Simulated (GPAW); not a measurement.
**2H-HfCl2 monolayer in an electric field**

How does 2H-HfCl2 monolayer screen a perpendicular field?

Method: GPAW, PAW setups; layer in a repeated cell with vacuum, relaxation of atoms and in-plane cell, in the first sound run; inputs show where later runs differ, in GPAW 26.7.0.

Report form: the programs' logs are mostly left out.

## 1. The starting structure

The cell holds 3 atoms: 2 Cl and 1 Hf. Cell: a = 3.561 Å, b = 3.561 Å, c = 19.509 Å, α = 90.0°, β = 90.0°, γ = 120.0°. Vacuum lies along c.

## 2. Relaxation

Forces are removed first; all later runs use this geometry.

The input, run.py:

```python
import json
import numpy as np
from ase import Atoms
from ase.filters import FrechetCellFilter
from ase.optimize import BFGS
from gpaw import GPAW, PW

slab = Atoms(
    ['Cl', 'Hf', 'Cl'],
    positions=[
        [-0.00000, 2.05577, 8.00000],
        [0.00000, 0.00000, 9.75423],
        [-0.00000, 2.05577, 11.50845]],
    cell=[[3.5607, 0.0, 0.0], [-1.78035, 3.08366, 0.0], [0.0, 0.0, 19.5085]],
    pbc=[True, True, True])

slab.calc = GPAW(mode=PW(600), xc='PBE', kpts={'size': (9, 9, 1), 'gamma': True},
                 occupations={'name': 'fermi-dirac', 'width': 0.05}, nbands='160%',
                 convergence={'density': 1e-05}, maxiter=200,
                 symmetry={'tolerance': 1e-3}, txt='slab.txt')
result = {}
# The in-plane cell is free; stress needs a cell that repeats along all three vectors
path = []
opt = BFGS(FrechetCellFilter(slab, mask=[1, 1, 0, 0, 0, 1]), maxstep=0.2)
opt.attach(lambda: path.append((slab.get_potential_energy(), slab.positions.tolist(), slab.get_forces().tolist())))
result['relaxed'] = bool(opt.run(fmax=0.02, steps=45))
result['path'] = path
result['cell'] = slab.cell.tolist()
print('in-plane lattice', slab.cell.cellpar().round(4)[[0, 1, 5]])
energy = slab.get_potential_energy()
fermi = slab.calc.get_fermi_level()
v = slab.calc.get_electrostatic_potential().mean((0, 1)) - fermi
n = slab.calc.get_pseudo_density().mean((0, 1))
L = slab.cell[2, 2]
z = np.arange(len(v)) * L / len(v)
low, high = slab.positions[:, 2].min(), slab.positions[:, 2].max()
below, above = np.interp([low - 5.8, high + 5.8], z, v)
slopes = [np.interp(x, z, np.gradient(v, z)) for x in (low - 5.8, high + 5.8)]
eps = np.array([[slab.calc.get_eigenvalues(k, s) for k in range(len(slab.calc.get_ibz_k_points()))]
                for s in range(slab.calc.get_number_of_spins())]) - fermi
top, bottom = eps[eps < 0].max(), eps[eps > 0].min()
dipole = slab.get_dipole_moment()[2]
print(f'energy {energy:.4f} eV, Fermi level {fermi:.4f} eV, dipole {dipole:.5f} e A')
print(f'potential 5.8 A off the faces, from the Fermi level: lower {below:.4f} eV, upper {above:.4f} eV')
print(f'slope of the potential there: lower {slopes[0]:.5f}, upper {slopes[1]:.5f} eV/A')
print(f'nearest levels on the mesh: {top:.4f} and {bottom:.4f} eV')
print('magnetic moment', round(slab.get_magnetic_moment(), 3))
result.update(energy=energy, fermi=fermi, dipole=dipole, below=below, above=above, slopes=slopes, edges=[top, bottom],
              z=z.tolist(), v=v.tolist(), n=n.tolist(), positions=slab.positions.tolist(),
              forces=slab.get_forces(apply_constraint=False).tolist(), moments=slab.get_magnetic_moments().tolist())
json.dump(result, open('result.json', 'w'))
```

Command:

```console
$ OMP_NUM_THREADS=1 OPENBLAS_NUM_THREADS=1 python run.py
```

Run time: 3.6 min. Hardware: 1 thread of Intel Xeon Platinum 8259CL at 2.50GHz (Skylake/Cascade Lake), shared host; peak memory 0.3 GiB.

Numbers from this step:

| Quantity | Value |
| --- | --- |
| dipole along the normal | -5.80e-4 e·Å |
| levels nearest the Fermi level on the mesh | -0.4693, 0.5282 eV from the Fermi level |

Table of electrostatic potential energy of an electron (without an applied field's), less the Fermi level, planar mean by z:

```
z (Å)  electrostatic potential energy of an electron (without an applied field's), less the Fermi level, planar mean (eV)
  0.0                                                                                                                3.26
  0.5                                                                                                                3.26
  1.0                                                                                                                3.26
  1.5                                                                                                                3.26
  2.0                                                                                                                3.26
  2.5                                                                                                                3.26
  3.0                                                                                                                3.26
  3.5                                                                                                                3.26
  4.0                                                                                                                3.25
  4.5                                                                                                                3.25
  5.0                                                                                                                3.25
  5.5                                                                                                                3.24
  6.0                                                                                                                3.20
  6.5                                                                                                                2.99
  7.0                                                                                                                1.81
  7.5                                                                                                               -4.37
  8.0                                                                                                               -18.6
  8.5                                                                                                               -8.07
  9.0                                                                                                               -7.24
  9.5                                                                                                               -18.4
 10.0                                                                                                               -18.6
 10.5                                                                                                               -7.36
 11.0                                                                                                               -7.90
 11.5                                                                                                               -18.7
 12.0                                                                                                               -4.58
 12.5                                                                                                                1.77
 13.0                                                                                                                2.99
 13.5                                                                                                                3.21
 14.0                                                                                                                3.25
 14.5                                                                                                                3.26
 15.0                                                                                                                3.26
 15.5                                                                                                                3.26
 16.0                                                                                                                3.26
 16.5                                                                                                                3.26
 17.0                                                                                                                3.26
 17.5                                                                                                                3.26
 18.0                                                                                                                3.26
 18.5                                                                                                                3.26
 19.0                                                                                                                3.26
```

The pseudo valence density, planar mean oscillates, so the rows of the table below give means over windows of 0.5 Å about each position, cut where the curve ends. Its maxima inside the range that stand out by 2 % of the span (Å: e/Å³): 8.36: 0.524, 9.75: 1.11, 11.15: 0.524. Its minima: 8.88: 0.343, 10.63: 0.343.

The pseudo valence density, planar mean by z; means over each step:

z (Å), pseudo valence density, planar mean (e/Å³) and a bar:
```
      4.5       0.00 
      5.0       0.00 
      5.5       0.00 
      6.0       0.00 
      6.5       0.02 #
      7.0       0.11 ####
      7.5       0.36 #############
      8.0       0.48 #################
      8.5       0.46 ################
      9.0       0.40 ##############
      9.5       0.85 ##############################
     10.0       0.85 ##############################
     10.5       0.40 ##############
     11.0       0.46 ################
     11.5       0.48 #################
     12.0       0.36 #############
     12.5       0.11 ####
     13.0       0.02 #
     13.5       0.00 
     14.0       0.00 
     14.5       0.00 
     15.0       0.00
```

The relaxation lowered the energy of the cell by 0.316 eV (energies extrapolated to zero smearing; the optimiser's log prints free energies). The largest force left on a free atom is 0.013 eV/Å.

## 3. Plane waves, PBE

The work function is the vacuum plateau of the electrostatic potential less the Fermi level; a dipole layer lets the two faces have plateaus of their own.

This step: GPAW, PAW setups; slab in vacuum (GPAW 26.7.0).

The cell differs from the one that the last finished run ended in (c 19.509 → 19.461 Å).

Changes to run.py since step 2:

```diff
@@ -3,4 +3,2 @@
 from ase import Atoms
-from ase.filters import FrechetCellFilter
-from ase.optimize import BFGS
 from gpaw import GPAW, PW
@@ -10,21 +8,14 @@
     positions=[
-        [-0.00000, 2.05577, 8.00000],
-        [0.00000, 0.00000, 9.75423],
-        [-0.00000, 2.05577, 11.50845]],
-    cell=[[3.5607, 0.0, 0.0], [-1.78035, 3.08366, 0.0], [0.0, 0.0, 19.5085]],
-    pbc=[True, True, True])
+        [-0.00000, 1.93173, 8.00000],
+        [0.00000, 0.00000, 9.73068],
+        [-0.00000, 1.93173, 11.46136]],
+    cell=[[3.34586, 0.0, 0.0], [-1.67293, 2.8976, 0.0], [0.0, 0.0, 19.4614]],
+    pbc=[True, True, False])
 
-slab.calc = GPAW(mode=PW(600), xc='PBE', kpts={'size': (9, 9, 1), 'gamma': True},
+slab.calc = GPAW(mode=PW(400), xc='PBE', kpts={'size': (9, 9, 1), 'gamma': True},
                  occupations={'name': 'fermi-dirac', 'width': 0.05}, nbands='160%',
                  convergence={'density': 1e-05}, maxiter=200,
+                 poissonsolver={'dipolelayer': 'xy'},
                  symmetry={'tolerance': 1e-3}, txt='slab.txt')
 result = {}
-# The in-plane cell is free; stress needs a cell that repeats along all three vectors
-path = []
-opt = BFGS(FrechetCellFilter(slab, mask=[1, 1, 0, 0, 0, 1]), maxstep=0.2)
-opt.attach(lambda: path.append((slab.get_potential_energy(), slab.positions.tolist(), slab.get_forces().tolist())))
-result['relaxed'] = bool(opt.run(fmax=0.02, steps=45))
-result['path'] = path
-result['cell'] = slab.cell.tolist()
-print('in-plane lattice', slab.cell.cellpar().round(4)[[0, 1, 5]])
 energy = slab.get_potential_energy()
```

The job ended after 18 s (1 thread; peak memory 0.18 GiB).

This step gave:

| Quantity | Value |
| --- | --- |
| dipole along the normal | -5.03e-4 e·Å |
| levels nearest the Fermi level on the mesh | -0.4695, 0.5284 eV from the Fermi level |
| upper work function | 3.261 eV |
| lower work function | 3.253 eV |
| upper ionisation energy | 3.731 eV |

The electrostatic potential energy of an electron (without an applied field's), less the Fermi level, planar mean by z:

| z (Å) | electrostatic potential energy of an electron (without an applied field's), less the Fermi level, planar mean (eV) |
| --- | --- |
| 0.0 | 3.26 |
| 0.5 | 3.25 |
| 1.0 | 3.25 |
| 1.5 | 3.25 |
| 2.0 | 3.25 |
| 2.5 | 3.25 |
| 3.0 | 3.25 |
| 3.5 | 3.25 |
| 4.0 | 3.25 |
| 4.5 | 3.25 |
| 5.0 | 3.25 |
| 5.5 | 3.24 |
| 6.0 | 3.20 |
| 6.5 | 2.96 |
| 7.0 | 1.69 |
| 7.5 | -5.02 |
| 8.0 | -18.8 |
| 8.5 | -7.67 |
| 9.0 | -7.59 |
| 9.5 | -18.9 |
| 10.0 | -18.0 |
| 10.5 | -7.02 |
| 11.0 | -8.39 |
| 11.5 | -18.3 |
| 12.0 | -3.99 |
| 12.5 | 1.88 |
| 13.0 | 3.01 |
| 13.5 | 3.21 |
| 14.0 | 3.25 |
| 14.5 | 3.26 |
| 15.0 | 3.26 |
| 15.5 | 3.26 |
| 16.0 | 3.26 |
| 16.5 | 3.26 |
| 17.0 | 3.26 |
| 17.5 | 3.26 |
| 18.0 | 3.26 |
| 18.5 | 3.26 |
| 19.0 | 3.26 |

The pseudo valence density, planar mean oscillates, so the rows of the table below give means over windows of 1 Å about each position, cut where the curve ends. Its maxima inside the range that stand out by 2 % of the span (Å: e/Å³): 8.2: 0.519, 9.7: 1.11, 11.2: 0.519. Its minima: 8.9: 0.343, 10.6: 0.343.

The pseudo valence density, planar mean by z; means over each step:

| z (Å) | pseudo valence density, planar mean (e/Å³) |
| --- | --- |
| 4 | 1.1e-5 |
| 5 | 2.1e-4 |
| 6 | 0.00536 |
| 7 | 0.143 |
| 8 | 0.471 |
| 9 | 0.491 |
| 10 | 0.771 |
| 11 | 0.447 |
| 12 | 0.326 |
| 13 | 0.0270 |
| 14 | 9.2e-4 |
| 15 | 4.0e-5 |

The layer is gapped, so the Fermi level lies somewhere inside the gap, set by smearing and numerics, and these work functions are no property of the material; the band edges below the vacuum level are. The potential is flat to 1.1e-5 eV/Å where it is read, so the vacuum is wide enough.

## 4. In a field

A uniform field along the normal polarises the slab; the atoms stay fixed, so this is the electronic response alone.

Changes to run.py since step 3:

```diff
@@ -4,2 +4,3 @@
 from gpaw import GPAW, PW
+from gpaw.external import ConstantElectricField
 
@@ -18,2 +19,3 @@
                  poissonsolver={'dipolelayer': 'xy'},
+                 external=ConstantElectricField(-0.2, [0, 0, 1]),
                  symmetry={'tolerance': 1e-3}, txt='slab.txt')
```

Elapsed: 50 s, on 1 thread; peak memory 0.25 GiB.

Numbers from this step:

```
dipole along the normal                                         : -0.05239 e·Å
levels nearest the Fermi level on the mesh                      : -0.4686, 0.5275 eV from the Fermi level
potential below the slab, the applied field's own ramp left out : 2.772 eV from the Fermi level
potential above the slab, the applied field's own ramp left out : 3.750 eV from the Fermi level
```

The electrostatic potential energy of an electron (without an applied field's), less the Fermi level, planar mean by z:

| z (Å) | electrostatic potential energy of an electron (without an applied field's), less the Fermi level, planar mean (eV) |
| --- | --- |
| 0 | 3.26 |
| 1 | 2.77 |
| 2 | 2.77 |
| 3 | 2.77 |
| 4 | 2.77 |
| 5 | 2.77 |
| 6 | 2.72 |
| 7 | 1.25 |
| 8 | -19.1 |
| 9 | -7.71 |
| 10 | -18.0 |
| 11 | -8.17 |
| 12 | -3.60 |
| 13 | 3.48 |
| 14 | 3.74 |
| 15 | 3.75 |
| 16 | 3.75 |
| 17 | 3.75 |
| 18 | 3.75 |
| 19 | 3.75 |

Force by atom:

```
atom  x (eV/Å)  y (eV/Å)  z (eV/Å)    size
 Cl1    0.0000    0.0000    0.0125  0.0125
 Hf2    0.0000    0.0000   -0.0521  0.0521
 Cl3    0.0000    0.0000    0.0397  0.0397
```

The dipole is now -0.0524 e Å, against -5.0e-4 in the run without a field.

## 5. In a field

Changes to run.py since step 4:

```diff
@@ -19,3 +19,3 @@
                  poissonsolver={'dipolelayer': 'xy'},
-                 external=ConstantElectricField(-0.2, [0, 0, 1]),
+                 external=ConstantElectricField(-0.1, [0, 0, 1]),
                  symmetry={'tolerance': 1e-3}, txt='slab.txt')
```

Wall time 47 s (1 thread); peak memory 0.25 GiB.

Numbers from this step:

| Property | Result |
| --- | --- |
| dipole along the normal | -0.02619 e·Å |
| levels nearest the Fermi level on the mesh | -0.4693, 0.5282 eV from the Fermi level |
| potential below the slab, the applied field's own ramp left out | 3.014 eV from the Fermi level |
| potential above the slab, the applied field's own ramp left out | 3.502 eV from the Fermi level |

The electrostatic potential energy of an electron (without an applied field's), less the Fermi level, planar mean by z:

z (Å), electrostatic potential energy of an electron (without an applied field's), less the Fermi level, planar mean (eV) and a bar from the least value:
```
      0.0        3.3 ##############################
      0.5        3.0 #############################
      1.0        3.0 #############################
      1.5        3.0 #############################
      2.0        3.0 #############################
      2.5        3.0 #############################
      3.0        3.0 #############################
      3.5        3.0 #############################
      4.0        3.0 #############################
      4.5        3.0 #############################
      5.0        3.0 #############################
      5.5        3.0 #############################
      6.0        3.0 #############################
      6.5        2.7 #############################
      7.0        1.5 ###########################
      7.5       -5.2 ##################
      8.0      -18.9 
      8.5       -7.8 ###############
      9.0       -7.7 ###############
      9.5      -18.9 
     10.0      -18.0 #
     10.5       -7.0 ################
     11.0       -8.3 ##############
     11.5      -18.1 #
     12.0       -3.8 ####################
     12.5        2.1 ############################
     13.0        3.2 ##############################
     13.5        3.4 ##############################
     14.0        3.5 ##############################
     14.5        3.5 ##############################
     15.0        3.5 ##############################
     15.5        3.5 ##############################
     16.0        3.5 ##############################
     16.5        3.5 ##############################
     17.0        3.5 ##############################
     17.5        3.5 ##############################
     18.0        3.5 ##############################
     18.5        3.5 ##############################
     19.0        3.5 ##############################
```

The dipole is now -0.0262 e Å, against -5.0e-4 in the run without a field.

## 6. In a field

Changes to run.py since step 5:

```diff
@@ -19,3 +19,3 @@
                  poissonsolver={'dipolelayer': 'xy'},
-                 external=ConstantElectricField(-0.1, [0, 0, 1]),
+                 external=ConstantElectricField(-0.05, [0, 0, 1]),
                  symmetry={'tolerance': 1e-3}, txt='slab.txt')
```

It took 48 s on 1 thread; peak memory 0.25 GiB.

(Continued in part 2 of 2.)

[Logs are printed without paths, hosts, clocks, repeated set-up lines and the standing remarks that a program may print on its own settings, such as how far it seeks lower states.]

[Hosts, paths, dates, database ids (printed as entryN), source tags and the programs' standing remarks are cut or masked in the printed files.]
